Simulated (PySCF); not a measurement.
Gas-phase reaction: 4 C3H6 (cyclic) = 3 C4H8 (trans-2-butene)

Energies from PySCF (xtb for GFN2), thermal terms from the rigid-rotor harmonic-oscillator model, ideal gas at 1 bar. The comparison is the NASA 1993 polynomial table, which mixes measured and estimated data. † marks an energy on the PBE0/def2-TZVP geometry and frequencies; other levels use their own. CCSD(T) freezes the core. 6-31G* has spherical d functions here. All species are closed-shell singlets. CCSD(T) isn't extrapolated to the basis-set limit. The harmonic model lacks anharmonicity and excited electronic states, which grow with temperature; levels with a mode under 35 cm⁻¹ are left out. Internal rotation in C4H8 (trans-2-butene) is treated as a harmonic vibration of one conformer, which makes the entropy rough. The table's entry may be an old estimate for C4H8 (trans-2-butene) (not checked at source).

log10 K (1 bar standard state):

```json
[
 {"T (K)": "500", "table": "22.7", "CCSD(T)/def2-SVP†": "22.3", "GFN2-xTB": "9.6", "HF/6-31G*": "22.5"},
 {"T (K)": "800", "table": "13.3", "CCSD(T)/def2-SVP†": "12.9", "GFN2-xTB": "5.3", "HF/6-31G*": "13.0"},
 {"T (K)": "1000", "table": "10.1", "CCSD(T)/def2-SVP†": "9.8", "GFN2-xTB": "3.9", "HF/6-31G*": "9.9"},
 {"T (K)": "2000", "table": "3.8", "CCSD(T)/def2-SVP†": "3.8", "GFN2-xTB": "1.4", "HF/6-31G*": "3.9"},
 {"T (K)": "2500", "table": "2.5", "CCSD(T)/def2-SVP†": "2.7", "GFN2-xTB": "0.9", "HF/6-31G*": "2.7"}
]
```
Ten kJ in ΔG° is worth 1.04 decades in K at 500 K and 0.21 at 2500 K.
